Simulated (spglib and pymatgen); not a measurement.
**K₄Ba₂SnP₄ in Cc**

Space group Cc (No. 9); a = 10.4597 Å, b = 17.9706 Å, c = 7.8902 Å, α = 90.00°, β = 91.48°, γ = 90.00°

| atom | site | symmetry | x | y | z |
|---|---|---|---|---|---|
| K | 4a | 1 | 0.2897 | 0.2362 | 0.8828 |
| K | 4a | 1 | 0.2079 | 0.0704 | 0.1920 |
| K | 4a | 1 | 0.2917 | 0.5737 | 0.2155 |
| K | 4a | 1 | 0.0048 | 0.1429 | 0.7037 |
| Ba | 4a | 1 | 0.2060 | 0.2626 | 0.3828 |
| Ba | 4a | 1 | 0.4950 | 0.0284 | 0.8814 |
| Sn | 4a | 1 | 0.0039 | 0.6672 | 0.4975 |
| P | 4a | 1 | 0.0030 | 0.6616 | 0.1684 |
| P | 4a | 1 | 0.2016 | 0.4039 | 0.1172 |
| P | 4a | 1 | 0.2985 | 0.0973 | 0.5892 |
| P | 4a | 1 | 0.4979 | 0.6977 | 0.1007 |

Task: Generate every atomic position in the conventional cell.

Result: 44 atoms, in fractional coordinates:

| atom | x | y | z |
|---|---|---|---|
| K | 0.2897 | 0.2362 | 0.8828 |
| K | 0.2897 | 0.7638 | 0.3828 |
| K | 0.7897 | 0.2638 | 0.3828 |
| K | 0.7897 | 0.7362 | 0.8828 |
| K | 0.2079 | 0.0704 | 0.1920 |
| K | 0.2079 | 0.9296 | 0.6920 |
| K | 0.7079 | 0.4296 | 0.6920 |
| K | 0.7079 | 0.5704 | 0.1920 |
| K | 0.2917 | 0.4263 | 0.7155 |
| K | 0.2917 | 0.5737 | 0.2155 |
| K | 0.7917 | 0.0737 | 0.2155 |
| K | 0.7917 | 0.9263 | 0.7155 |
| K | 0.0048 | 0.1429 | 0.7037 |
| K | 0.0048 | 0.8571 | 0.2037 |
| K | 0.5048 | 0.3571 | 0.2037 |
| K | 0.5048 | 0.6429 | 0.7037 |
| Ba | 0.2060 | 0.2626 | 0.3828 |
| Ba | 0.2060 | 0.7374 | 0.8828 |
| Ba | 0.7060 | 0.2374 | 0.8828 |
| Ba | 0.7060 | 0.7626 | 0.3828 |
| Ba | 0.4950 | 0.0284 | 0.8814 |
| Ba | 0.4950 | 0.9716 | 0.3814 |
| Ba | 0.9950 | 0.4716 | 0.3814 |
| Ba | 0.9950 | 0.5284 | 0.8814 |
| Sn | 0.0039 | 0.3328 | 0.9975 |
| Sn | 0.0039 | 0.6672 | 0.4975 |
| Sn | 0.5039 | 0.1672 | 0.4975 |
| Sn | 0.5039 | 0.8328 | 0.9975 |
| P | 0.0030 | 0.3384 | 0.6684 |
| P | 0.0030 | 0.6616 | 0.1684 |
| P | 0.5030 | 0.1616 | 0.1684 |
| P | 0.5030 | 0.8384 | 0.6684 |
| P | 0.2016 | 0.4039 | 0.1172 |
| P | 0.2016 | 0.5961 | 0.6172 |
| P | 0.7016 | 0.0961 | 0.6172 |
| P | 0.7016 | 0.9039 | 0.1172 |
| P | 0.2985 | 0.0973 | 0.5892 |
| P | 0.2985 | 0.9027 | 0.0892 |
| P | 0.7985 | 0.4027 | 0.0892 |
| P | 0.7985 | 0.5973 | 0.5892 |
| P | 0.4979 | 0.3023 | 0.6007 |
| P | 0.4979 | 0.6977 | 0.1007 |
| P | 0.9979 | 0.1977 | 0.1007 |
| P | 0.9979 | 0.8023 | 0.6007 |

Coordinates from mp-1224114 of the Materials Project (computed, not measured). Worked out with spglib and pymatgen to 0.01 Å.
